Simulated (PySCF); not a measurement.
AlH2, SMILES [AlH2], multiplicity 2.

Coordinates come from a ωB97X-D3(BJ)/def2-TZVPD optimisation. The multiplicity is an assumed one; other spin states were not compared. The isomer is the one that the SMILES or the coordinates give; other isomers of the formula were not compared.

Level of theory: TDA-PBE/def2-TZVPD run with PySCF.

Vertical excitations. Isolated molecule, no solvent.

```
state    energy (eV)  λ (nm)      f                              main pairs
-------  -----------  ------  -----  --------------------------------------
root 1          1.77     699  0.018                        α HOMO→LUMO 99 %
root 2          4.21     295  0.003                        β HOMO→LUMO 94 %
root 3          4.34     286  0.000  α HOMO−1→LUMO 72 %, β HOMO→LUMO+1 27 %
root 4          4.53     274  0.089                      α HOMO→LUMO+1 99 %
root 5          4.81     258  0.014                      α HOMO→LUMO+3 99 %
root 6          4.88     254  0.000  α HOMO−1→LUMO 27 %, β HOMO→LUMO+1 72 %
root 7          4.95     251  0.164                      α HOMO→LUMO+2 93 %
root 8          5.77     215  0.084                      α HOMO→LUMO+5 97 %
root 9          5.77     215  0.000                     α HOMO→LUMO+6 100 %
root 10         5.77     215  0.089   α HOMO→LUMO+4 93 %, β HOMO−1→LUMO 7 %
```
Unrestricted roots are not spin-pure.
